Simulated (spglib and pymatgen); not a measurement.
**SmH2ClO2 structure problem**

An unreduced description of a crystal follows.

```yaml
crystal:
  lattice:
    - [12.81034, 0.00000, -6.33069]
    - [12.81034, 3.78643, -6.33069]
    - [12.81034, 0.00000, 0.00000]
  atoms:
    - { symbol: Cl, position: [0.40370, 0.00238, 0.97395] }
    - { symbol: Cl, position: [0.08176, 0.50238, 0.23409] }
    - { symbol: Cl, position: [0.08176, 0.00238, 0.79589] }
    - { symbol: Cl, position: [0.40370, 0.50238, 0.41215] }
    - { symbol: H, position: [0.93398, 0.00238, 0.51243] }
    - { symbol: H, position: [0.29942, 0.50238, 0.18507] }
    - { symbol: H, position: [0.55148, 0.50238, 0.69561] }
    - { symbol: H, position: [0.18604, 0.00238, 0.02297] }
    - { symbol: H, position: [0.55148, 0.00238, 0.39493] }
    - { symbol: H, position: [0.29942, 0.00238, 0.40959] }
    - { symbol: H, position: [0.93398, 0.50238, 0.81311] }
    - { symbol: H, position: [0.18604, 0.50238, 0.79845] }
    - { symbol: O, position: [0.12432, 0.50238, 0.92989] }
    - { symbol: O, position: [0.36114, 0.50238, 0.19307] }
    - { symbol: O, position: [0.36114, 0.00238, 0.27815] }
    - { symbol: O, position: [0.49089, 0.50238, 0.68596] }
    - { symbol: O, position: [0.99457, 0.50238, 0.68228] }
    - { symbol: O, position: [0.49089, 0.00238, 0.52576] }
    - { symbol: O, position: [0.99457, 0.00238, 0.52208] }
    - { symbol: O, position: [0.12432, 0.00238, 0.01497] }
    - { symbol: Sm, position: [0.74118, 0.00238, 0.41684] }
    - { symbol: Sm, position: [0.74428, 0.50238, 0.79120] }
    - { symbol: Sm, position: [0.74118, 0.50238, 0.29430] }
    - { symbol: Sm, position: [0.74428, 0.00238, 0.91374] }
```

Task: Find the space group, the conventional cell and the occupied Wyckoff positions.

Result: Orthorhombic, point group mmm, Pearson symbol oP24; the primitive cell holds 24 atoms. Sites, in one of the equivalent choices of origin:

Space group Pnma (No. 62); a = 12.810 Å, b = 3.786 Å, c = 6.331 Å, α = β = γ = 90.00°

| atom | site | symmetry | x | y | z |
|---|---|---|---|---|---|
| Sm | 4c | .m. | 0.0613 | 0.7500 | 0.2485 |
| H | 4c | .m. | 0.3877 | 0.2500 | 0.1933 |
| H | 4c | .m. | 0.1503 | 0.2500 | 0.9413 |
| Cl | 4c | .m. | 0.2191 | 0.2500 | 0.4110 |
| O | 4c | .m. | 0.4575 | 0.2500 | 0.1316 |
| O | 4c | .m. | 0.0801 | 0.2500 | 0.0018 |

The structure is the DFT-relaxed one (GGA, GGA+U or r2SCAN) of Materials Project entry mp-757145. Analysis: spglib and pymatgen, 0.01 Å.
